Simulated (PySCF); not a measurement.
Ga(H)(Et)(OH) (C2H7GaO), SMILES C[CH2][GaH][OH].

Geometry: B3LYP-D3(BJ)/def2-SVP. The structure was generated by enumeration; whether it is a known compound was not checked. Other conformers were not sampled.

Level of theory: C-PCM-B3LYP/def2-SVP run with PySCF.

The values are the electrostatic part of the solvation free energy, E(continuum) − E(gas) at the gas-phase geometry, in a cavity of scaled van der Waals radii (PySCF's table); cavitation and dispersion terms are not included. A continuum can't describe solvent molecules that bind to the metal. In vacuum the orbital gap is 6.47 eV. The dipole moment in vacuum is 2.25 D.

```csv
solvent,ε,ΔG(elec) (kcal/mol),dipole (D),gap (eV)
water,78.36,-5.6,2.76,6.57
chloroform,4.71,-4.4,2.64,6.55
acetonitrile,35.69,-5.5,2.75,6.57
```
